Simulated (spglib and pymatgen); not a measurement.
**NaNd(WO$_{4}$)$_{2}$: a form to analyse**

```cif
data_Na2Nd2O16W4
_chemical_formula_sum 'Na2 Nd2 W4 O16'
_space_group_name_H-M_alt 'I-4'
_space_group_IT_number 82
_space_group_name_Hall 'I -4'
_cell_length_a 5.37497
_cell_length_b 5.37497
_cell_length_c 11.61751
_cell_angle_alpha 90.000
_cell_angle_beta 90.000
_cell_angle_gamma 90.000
loop_
_atom_site_label
_atom_site_type_symbol
_atom_site_symmetry_multiplicity
_atom_site_Wyckoff_symbol
_atom_site_fract_x
_atom_site_fract_y
_atom_site_fract_z
_atom_site_occupancy
Na1 Na 2 a 0.00000 0.00000 0.00000 1
Nd1 Nd 2 d 0.50000 0.00000 0.25000 1
W1 W 2 c 0.00000 0.50000 0.25000 1
W2 W 2 b 0.00000 0.00000 0.50000 1
O1 O 8 g 0.24253 0.34378 0.33296 1
O2 O 8 g 0.35647 0.25936 0.08854 1
```

### Question
With the formal charges Na +1, Nd +3, W +6, O -2, give the electrostatic site potentials and the Ewald energy per formula unit.

### Answer
Ewald energy -606.89 eV per NaNd(WO4)2 (-58556 kJ/mol). Potentials: Na (2a) -17.50 V, Nd (2d) -30.99 V, W (2c) -57.84 V, W (2b) -58.40 V, O (8g at 0.243, 0.344, 0.333) 25.41 V, O (8g at 0.356, 0.259, 0.089) 25.32 V (zero of potential: the cell average). This is the point-charge term alone, without repulsion, polarisation or covalency.

Coordinates from mp-1220977 of the Materials Project (computed, not measured). Analysis: spglib and pymatgen, 0.01 Å.
